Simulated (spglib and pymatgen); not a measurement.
Total pair distribution g(r) of the ideal crystal, all pairs weighted alike, broadened by a Gaussian of σ = 0.08 Å:

```
r (Å) | g(r)
      2.0 |  0.00
      2.1 | # 0.11
      2.2 | ########## 0.99
      2.3 | ######################## 2.30
      2.4 | ####################### 2.22
      2.5 | ############################## 2.84
      2.6 | #################### 1.87
      2.7 | ### 0.30
      2.8 |  0.01
      2.9 |  0.00
      3.0 |  0.03
      3.1 | #### 0.39
      3.2 | ############### 1.38
      3.3 | ################### 1.82
      3.4 | ################# 1.61
      3.5 | #################### 1.89
      3.6 | ################## 1.68
      3.7 | ############## 1.37
      3.8 | ################# 1.65
      3.9 | ################## 1.69
      4.0 | ######### 0.90
      4.1 | #### 0.35
      4.2 | ###### 0.53
      4.3 | ######### 0.84
      4.4 | ####### 0.70
      4.5 | ####### 0.69
      4.6 | ####### 0.69
      4.7 | ######## 0.80
      4.8 | ########### 1.00
      4.9 | ####### 0.62
      5.0 | ## 0.23
      5.1 | ### 0.31
      5.2 | #### 0.39
      5.3 | ########## 0.93
      5.4 | #################### 1.87
      5.5 | ####################### 2.19
      5.6 | ############### 1.41
      5.7 | ############ 1.12
      5.8 | ############### 1.46
      5.9 | ################# 1.60
      6.0 | ########## 0.91
```

### Question
Which structure gives this pair distribution?
(A) SbS8Cl3, P-1 (No. 2), a = 8.2523 Å, b = 8.8861 Å, c = 10.9618 Å, α = 95.57°, β = 107.60°, γ = 111.25°
(B) Co21(B3Sb)2, Fm-3m (No. 225), a = b = c = 10.5427 Å, α = β = γ = 90.00°
(C) CoSbS, Pbca (No. 61), a = 5.8603 Å, b = 5.9360 Å, c = 11.6982 Å, α = β = γ = 90.00°
(D) Rb3SbS3, P2₁3 (No. 198), a = b = c = 9.8932 Å, α = β = γ = 90.00°

### Answer
C, CoSbS, Pbca (No. 61), a = 5.8603 Å, b = 5.9360 Å, c = 11.6982 Å, α = β = γ = 90.00°

Other candidates: Rb3SbS3, DFT-relaxed, Materials Project mp-1193319; Co21(B3Sb)2, DFT-relaxed, Materials Project mp-505544; SbS8Cl3, DFT-relaxed, Materials Project mp-28064.

Coordinates from mp-1191202 of the Materials Project (computed, not measured). By spglib and pymatgen, symprec 0.01 Å.
